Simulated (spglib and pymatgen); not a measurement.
Space group I-43d (No. 220); a = 9.9581 Å, b = 9.9581 Å, c = 9.9581 Å, α = 90.00°, β = 90.00°, γ = 90.00°

```csv
atom,site,symmetry,x,y,z
Nd,12b,-4..,0.1250,0.5000,0.2500
Cu,12a,-4..,0.0000,0.2500,0.3750
Bi,16c,.3.,0.1692,0.1692,0.1692
```

### Question
Decompose the zone-centre vibrations into irreducible representations and say which are IR or Raman active.

### Answer
Point group -43m, 20 atoms in the primitive cell, 60 modes. Γ = A1 + 3A2 + 4E + 7T1 + 9T2. Acoustic: T2. IR active: 8T2. Raman active: A1 + 4E + 8T2. Silent: 3A2 + 7T1. (Labels as in phonopy's character tables, standard setting.)

Coordinates from mp-1210067 of the Materials Project (computed, not measured). (spglib and pymatgen; tolerance 0.01 Å.)
